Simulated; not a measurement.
Worked example: self-consistent single point of a sheet of MnP (2 atoms in the cell) in the unnamed code.

Method of the run: PBE (plane waves, PAW; the unnamed code).

```
CELL_PARAMETERS angstrom
      3.77662     0.00000     0.00000
     -1.88831     3.27065     0.00000
      0.00000     0.00000    14.00000
ATOMIC_POSITIONS crystal
  Mn 0.66667 0.33333 0.50000
  P  0.33333 0.66667 0.50000
```
Moments meant for the start (each program seeds them in its own way; μB, in the order of the atoms Mn P): 4.0 0.0.

Reference input (self-consistent single point, DFT, PBE, plane waves, default PAW files): basis.ecutwfc = 420 eV; kpoints.mp_grid.grid = 7 7 1; hamiltonian.xc = pbe; hamiltonian.pseudopotentials = {kind: paw} (the program's default PAW files); magnetization.spin_polarized = true; scf.occupations.method = cold; scf.occupations.width = 0.1 eV. This run's input differs from it in these lines:

Input for the unnamed code:
```diff
@@ -10,3 +10,3 @@
 basis:
-  ecutwfc: 420.0 eV
+  ecutwfc: 250.0 eV
 kpoints:
```

The program printed (abridged):

```
SCF iter   1: F=—  HF=-4652.027553 eV  |F-HF|=—  |Δ(HF+E_count)|=         —  Δρ=2.09e-2 (↑2.09e-2 ↓1.75e-2)  dr2=2.07e0  dr2_m=2.37e-1  M=3.575 μB ∫|m|=3.867 μB  β_m=0.30  ethr=3.10e-3  ⟨swp⟩=6.3  Hψ=1517  notcnv=0
Mixer restart at iter 1: flushing history
all-band conjugate gradients solve this SCF's bands
preconditioner: auto → LDOS
spin=Collinear: LDOS preconditioning applied to the charge; magnetization (m = ρ↑ − ρ↓) channel mixes plain (no charge-response kernel on spin).
   [... lines left out ...]
SCF iter  11: F=—  HF=-4651.728614 eV  |F-HF|=—  |Δ(HF+E_count)|=   2.19e-6  S|Δr|=    0.00e0  Δρ=4.52e-5 (↑4.52e-5 ↓4.40e-5)  dr2=2.16e-7  dr2_m=3.10e-6  M=3.498 μB ∫|m|=3.882 μB  β_m=0.39  ethr=1.28e-7  ⟨swp⟩=2.0  Hψ=307  notcnv=0  defer=18
SCF iter  12: F=-4651.728615 eV  HF=-4651.728615 eV  |F-HF|=2.73e-9  |Δ(HF+E_count)|=   9.93e-7  S|Δr|=    0.00e0  Δρ=3.55e-6 (↑2.56e-6 ↓3.55e-6)  dr2=2.17e-8  dr2_m=1.10e-8  M=3.498 μB ∫|m|=3.882 μB  ethr=5.00e-10  ⟨swp⟩=10.8  Hψ=1472  notcnv=0
SCF 1 converged in 12 iterations: F = -4651.728615 eV  dr2 = 2.17e-8
Stability not checked (fill_not_monotonic)
Magnetization: 3.4983 μB (11.7492 up, 8.2508 down)
Absolute magnetization: 3.8826 μB (∫|ρ↑−ρ↓|, with the PAW one-centre terms)
Spin contamination: 0.1554 ħ² per cell (⟨S²⟩ above its minimum at these occupations)
Per-site moments (μB) at R_I (Å): [(3.0717143819380506, 0.8994288314675429), (-0.1230689064755364, 0.8994288314675429)]
Free energy (F): -4651.728615 eV
Internal energy: -4651.722612 eV  (E = F + TS)
E sigma→0 (E₀):  -4651.726614 eV
Entropy (-TS):   -0.006003 eV (-3.001 meV/atom)
Fermi energy:    -1.586726 eV
   [... lines left out ...]
  atom   2  P     -0.00000000     0.00000000     0.00000000
--- Stress (GPa, compression-positive) ---
        2.821289       0.000000       0.000000
        0.000000       2.821289       0.000000
        0.000000       0.000000       0.007462
  P = ⅓ Tr σ = 1.8833 GPa (18.833 kbar)
  The stress holds the Pulay correction. Without it, at fixed plane waves, as pw.x and ABINIT print it: P = -7.1129 GPa
```

The run converged in 12 iterations. 

The starting cell was generated: these elements placed on a structure prototype, without a prior relaxation; it need not be a known phase or ordering of this composition. With one magnetic atom in the cell only a parallel order is possible. The cutoff lies below the one recommended for these files.

These are the values that this program gave, and no reference: magnetic slabs can end in a higher state.
